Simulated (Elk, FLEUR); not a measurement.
An Elk input for a self-consistent single point of MgGa3 (P1, 4 atoms in the cell) (DFT, PBEsol, all-electron FP-LAPW, Elk's shipped species files, default APW+lo basis):

```
tasks
  0

xctype
  22

swidth
  0.00367493

maxscl
  100

avec
    7.6455144262    0.0000000000    0.0000000000
    0.0000000000    7.6455144262    0.0000000000
    0.0000000000    0.0000000000    7.6455144262

atoms
  2
  'Mg.in'
  1
  -0.0001400000  -0.0029080000  0.0045920000    0.0 0.0 0.0
  'Ga.in'
  3
  0.5008270000  0.4979890000  -0.0007700000    0.0 0.0 0.0
  -0.0008860000  0.5023030000  0.4961350000    0.0 0.0 0.0
  0.5001980000  0.0026160000  0.5000430000    0.0 0.0 0.0

ngridk
  5 5 5
```

Task: Give the FLEUR input for the same structure, mesh, smearing and functional.

Result: One input that does it (others would too):

Input of the input generator:

```
MgGa3 crystal
&input film=f /
7.6455144262 0.0000000000 0.0000000000
0.0000000000 7.6455144262 0.0000000000
0.0000000000 0.0000000000 7.6455144262
1.0
1.0 1.0 1.0

4
12 -0.0001400000 -0.0029080000 0.0045920000
31 0.5008270000 0.4979890000 -0.0007700000
31 -0.0008860000 0.5023030000 0.4961350000
31 0.5001980000 0.0026160000 0.5000430000

&comp jspins=1 /
&exco xctyp='PBEs' /
&kpt div1=5 div2=5 div3=5 /
&end /
```

```xml
<?xml version="1.0" encoding="UTF-8" standalone="no"?>
<fleurInput fleurInputVersion="0.39">
   <comment>
      MgGa3 crystal                                                                                       
   </comment>
   <calculationSetup>
      <cutoffs Kmax="4.0" Gmax="14.0" GmaxXC="14.0" numbands="0"/>
      <scfLoop itmax="80" minDistance="0.00001" maxIterBroyd="40" imix="Anderson" alpha="0.05" precondParam="0.0" spinf="2.0"/>
      <coreElectrons ctail="T" frcor="F" kcrel="0" coretail_lmax="0"/>
      <xcFunctional name="PBEs" relativisticCorrections="F"/>
      <magnetism jspins="1"/>
      <soc l_soc="F" theta="0.0" phi="0.0" spav="F"/>
      <expertModes spex="0" secvar="F"/>
      <geometryOptimization l_f="T" forcealpha="1.0" forcemix="BFGS" epsdisp="0.00001" epsforce="0.00001"/>
      <ldaU l_linMix="F" mixParam="0.05" spinf="1.0"/>
   </calculationSetup>
   <cell>
      <bzIntegration valenceElectrons="49.0" mode="hist" fermiSmearingEnergy="0.00367493">
         <kPointListSelection listName="default-1"/>
         <!-- k-points included here -->
         <xi:include xmlns:xi="http://www.w3.org/2001/XInclude" href="kpts.xml"> </xi:include>
      </bzIntegration>
      <!-- symmetry operations included here -->
      <xi:include xmlns:xi="http://www.w3.org/2001/XInclude" href="sym.xml"> </xi:include>
      <bulkLattice scale="1.0">
         <bravaisMatrix>
            <row-1>    7.6455144262000001     0.0000000000000000     0.0000000000000000</row-1>
            <row-2>    0.0000000000000000     7.6455144262000001     0.0000000000000000</row-2>
            <row-3>    0.0000000000000000     0.0000000000000000     7.6455144262000001</row-3>
         </bravaisMatrix>
      </bulkLattice>
   </cell>
   <atomSpecies>
      <species name="Magnesium (Mg)" element="Mg" atomicNumber="12">
         <mtSphere radius="2.00" gridPoints="691" logIncrement="0.016"/>
         <atomicCutoffs lmax="8" lnonsphr="6"/>
         <electronConfig flipSpins="F">
            <coreConfig>(1s1/2)</coreConfig>
            <valenceConfig>(2s1/2) (2p1/2) (2p3/2) (3s1/2)</valenceConfig>
         </electronConfig>
         <energyParameters s="3" p="3" d="3" f="4"/>
         <lo type="SCLO" l="0" n="2" eDeriv="0"/>
         <lo type="SCLO" l="1" n="2" eDeriv="0"/>
      </species>
      <species name="Gallium (Ga)" element="Ga" atomicNumber="31">
         <mtSphere radius="2.56" gridPoints="883" logIncrement="0.014"/>
         <atomicCutoffs lmax="10" lnonsphr="8"/>
         <electronConfig flipSpins="F">
            <coreConfig>(1s1/2) (2s1/2) (2p1/2) (2p3/2) (3s1/2) (3p1/2) (3p3/2)</coreConfig>
            <valenceConfig>(4s1/2) (3d3/2) (3d5/2) (4p1/2) (4p3/2)</valenceConfig>
            <stateOccupation state="(4p1/2)" spinUp="0.1666666666667" spinDown="0.1666666666667"/>
            <stateOccupation state="(4p3/2)" spinUp="0.3333333333333" spinDown="0.3333333333333"/>
         </electronConfig>
         <energyParameters s="4" p="4" d="3" f="4"/>
      </species>
   </atomSpecies>
   <atomGroups>
      <atomGroup species="Magnesium (Mg)">
         <relPos label="                   1">-.0001400000 -.0029080000 .0045920000</relPos>
         <force calculate="T" relaxXYZ="TTT"/>
      </atomGroup>
      <atomGroup species="Gallium (Ga)">
         <relPos label="                   2">-.4991730000 .4979890000 -.0007700000</relPos>
         <force calculate="T" relaxXYZ="TTT"/>
      </atomGroup>
      <atomGroup species="Gallium (Ga)">
         <relPos label="                   3">-.0008860000 -.4976970000 .4961350000</relPos>
         <force calculate="T" relaxXYZ="TTT"/>
      </atomGroup>
      <atomGroup species="Gallium (Ga)">
         <relPos label="                   4">-.4998020000 .0026160000 -.4999570000</relPos>
         <force calculate="T" relaxXYZ="TTT"/>
      </atomGroup>
   </atomGroups>
   <output dos="F" band="F" slice="F">
      <checks vchk="F" cdinf="F"/>
      <bandDOS minEnergy="-.5*Htr" maxEnergy="0.5*Htr" sigma="0.015" storeEVData="T"/>
      <vacuumDOS vacdos="F" integ="F" star="F" nstars="0" locx1="0.0" locy1="0.0" locx2="0.0" locy2="0.0" nstm="0" tworkf="0.0"/>
      <unfoldingBand unfoldBand="F" supercellX="1" supercellY="1" supercellZ="1"/>
      <plotting iplot="0" polar="F">
         <plot TwoD="T" vec1="  1.0  0.0  0.0" vec2="  0.0  1.0  0.0" vec3="  0.0  0.0  1.0" zero="  0.0  0.0  0.0" file="plot"/>
      </plotting>
      <chargeDensitySlicing numkpt="0" minEigenval="0.0" maxEigenval="0.0" nnne="0" pallst="F"/>
      <specialOutput eonly="F"/>
      <magneticCircularDichroism mcd="F" energyLo="-10.0" energyUp="0.0"/>
   </output>
  <!-- We include the file relax.xml here to enable relaxations (see documentation) -->
  <xi:include xmlns:xi="http://www.w3.org/2001/XInclude" href="relax.xml"> <xi:fallback/> </xi:include>
</fleurInput>
```

Basis, cutoffs, solver keys and any potentials are the target program's own. This input uses DFT, PBEsol, all-electron FLAPW (FLEUR), scalar-relativistic valence.

The starting cell comes from a database of computed structures (which also holds hypothetical and non-ambient phases and stackings), without a prior relaxation at this level. Its atoms were displaced at random from the sites of space group no. 221. For this run, on top of that: lattice scaled by 0.98.
